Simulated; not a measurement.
An input for the program (WS2 (Tungstenite)):

```yaml
crystal:
  lattice:
    - [3.18, 0.0, 0.0]
    - [-1.59, 2.753960784, 0.0]
    - [0.0, 0.0, 12.5]
  atoms:
    - { symbol: W, position: [0.3333333333, 0.6666666667, 0.25] }
    - { symbol: W, position: [0.6666666667, 0.3333333333, 0.75] }
    - { symbol: S, position: [0.3333333333, 0.6666666667, 0.625] }
    - { symbol: S, position: [0.6666666667, 0.3333333333, 0.125] }
    - { symbol: S, position: [0.3333333333, 0.6666666667, 0.875] }
    - { symbol: S, position: [0.6666666667, 0.3333333333, 0.375] }
kpoints:
  mp_grid: { grid: [9, 9, 2] }
hamiltonian:
  xc: pbe
scf:
  occupations: { method: fixed }
gw:
  n_empty_bands: 177
  ecut_chi: 150
  qp_bands: [v1, c1]
  qp_kpoints: []
  bse:
    transition_bands: [v9, c6]
    qp_source: scissors
    spin: both
    broadening: 0.15
    e_max: 8
    de: 0.05
    n_excitons: 12
    scissors: 0.472
```

The database entry behind the starting cell differs from later determinations by our own check (an axis about 1.4 % long against later determinations), so it need not match the best structure at ambient conditions.

```sh
dft run input.yaml --threads 3 --pin off --max-ram 64512MiB --backend cuda --events-out ev --progress --plain --runs-dir out --devices 1 --max-vram 24GiB  # rebuilt from the run's record
```

**Question.** How long will it take on 1 × NVIDIA H100 80GB HBM3 (shared by 3 runs) with 3 threads of AMD EPYC 7R13 (Zen 3), shared host, and how much memory?

It took 63 s; on shared hardware allow 32 s to 2.1 min. Peak host memory was 2.4 GiB. The sizes that set the cost: 2129 plane waves a state, 24 irreducible k points, 203 bands summed, 463 plane waves in the screening, 9270 rows in the electron-hole matrix and 6 SCF cycles.

The kernel grows as the square of the matrix size, and full diagonalisation as its cube.

[Paths, hosts, dates, memory and timing lines, banners, echoed tables and standing remarks are left out of the program output.]

[Logs are printed without paths, hosts, clocks, repeated set-up lines and the standing remarks that a program may print on its own settings, such as how far it seeks lower states.]

[Runs of the session that timed out or met a known fault of the program may be left out.]

[Cells called generated may have been cut or substituted from an entry of the Crystallography Open Database or the Materials Project.]

[Hosts, paths, dates, database ids (printed as entryN), source tags and the programs' standing remarks are cut or masked in the printed files.]
